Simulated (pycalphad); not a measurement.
Computed with pycalphad from the COST 507 light-alloy database (1999), at 1 atm. No gas phase is included, though pure Al would boil below 2777 °C. The database dates from 1999; later assessments differ in places, in temperatures and in the compounds included. Kinetics are ignored, which matters at the lower temperatures.

**W-52.9Al (at.%): equilibrium cooling sequence**

| T (°C) | phases above | phases below |
|---|---|---|
| 1652.5 | BCC_A2 + LIQUID | AL2W + BCC_A2 |
| 1329.5 | AL2W + BCC_A2 | AL7W3 + BCC_A2 |
| 1306.9 | AL7W3 + BCC_A2 | AL77W23 + BCC_A2 |
| 1297.9 | AL77W23 + BCC_A2 | AL4W + BCC_A2 |

Changes were sought between steps of 75 K, so a narrower field can be missed. At the top of the range, 2777 °C, the alloy is not yet fully liquid: it holds LIQUID + BCC_A2.

Database names, with the compositions (at.%) that they take in these runs: AL2W: Al 67 W 33; AL4W: Al 80 W 20. BCC_A2 is bcc.
